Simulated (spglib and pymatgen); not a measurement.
# EuSbO4: a form to analyse

Space group P2₁/c (No. 14); a = 7.6618 Å, b = 5.4219 Å, c = 7.5809 Å, α = γ = 90.00°, β = 99.72°

| atom | site | symmetry | x | y | z |
|---|---|---|---|---|---|
| Eu | 4e | 1 | 0.1449 | 0.2279 | 0.3963 |
| Sb | 4e | 1 | 0.6625 | 0.2308 | 0.3038 |
| O | 4e | 1 | 0.6679 | 0.3654 | 0.0581 |
| O | 4e | 1 | 0.1673 | 0.9976 | 0.1281 |
| O | 4e | 1 | 0.1213 | 0.5181 | 0.1699 |
| O | 4e | 1 | 0.4398 | 0.4125 | 0.3038 |

Q: List the strongest reflections for Cu Kα radiation (λ = 1.54184 Å).

A: Simulated powder pattern, Cu Kα, λ = 1.54184 Å (kinematic, ideal powder, no thermal factors, no anomalous dispersion; the 30 strongest lines at most, above 1 %, up to 2θ = 90°):

| 2θ (°) | d (Å) | I/Imax (%) | hkl |
|---|---|---|---|
| 23.56 | 3.776 | 12 | (200) |
| 23.82 | 3.736 | 5.3 | (002) |
| 28.39 | 3.144 | 10 | (102) |
| 28.81 | 3.099 | 100 | (210) |
| 29.02 | 3.076 | 72 | (012) |
| 29.80 | 2.998 | 32 | (-1 1 2) |
| 30.69 | 2.913 | 14 | (-2 0 2) |
| 33.04 | 2.711 | 27 | (020) |
| 34.97 | 2.566 | 7.9 | (-2 1 2) |
| 36.58 | 2.456 | 14 | (202) |
| 39.65 | 2.273 | 8.2 | (-3 0 2) |
| 40.98 | 2.202 | 4.6 | (220) |
| 44.11 | 2.053 | 9.8 | (122) |
| 45.72 | 1.985 | 16 | (-2 2 2) |
| 48.17 | 1.889 | 16 | (-1 0 4) |
| 48.20 | 1.888 | 10 | (400) |
| 50.11 | 1.820 | 23 | (222) |
| 51.24 | 1.783 | 11 | (410) |
| 52.54 | 1.742 | 10 | (-3 2 2) |
| 55.28 | 1.662 | 15 | (114) |
| 56.45 | 1.630 | 14 | (230) |
| 56.57 | 1.627 | 8.9 | (032) |
| 57.02 | 1.615 | 5.7 | (-1 3 2) |
| 58.89 | 1.568 | 12 | (-3 1 4) |
| 59.65 | 1.550 | 10 | (-1 2 4) |
| 59.68 | 1.549 | 6.2 | (420) |
| 61.05 | 1.518 | 9.1 | (412) |
| 77.59 | 1.231 | 5.5 | (-1 1 6) |
| 78.86 | 1.214 | 4.5 | (-3 3 4) |
| 89.52 | 1.095 | 5.0 | (126) |

Structure: Materials Project mp-510637, relaxed with DFT. By spglib and pymatgen, symprec 0.01 Å.
